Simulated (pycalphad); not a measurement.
All values are pycalphad results on the COST 507 light-alloy database (1999) (1 atm), not direct measurements. The database dates from 1999; later assessments differ in places, in temperatures and in the compounds included. Kinetics are ignored, which matters at the lower temperatures.

Zr-34.37Sn (wt.%): equilibrium cooling sequence

```
T (°C)     phases above    phases below
------  ---------------  --------------
1595.4  liquid + SN3ZR5    bcc + SN3ZR5
1322.6     bcc + SN3ZR5  SN3ZR5 + SNZR4
```

Changes were sought between steps of 25 K, so a narrower field can be missed. At the top of the range, 1727 °C, the alloy is not yet fully liquid: it holds liquid + SN3ZR5.

Database names, with the compositions (at.%) that they take in these runs: SN3ZR5: Zr 62 Sn 38; SNZR4: Zr 80 Sn 20.
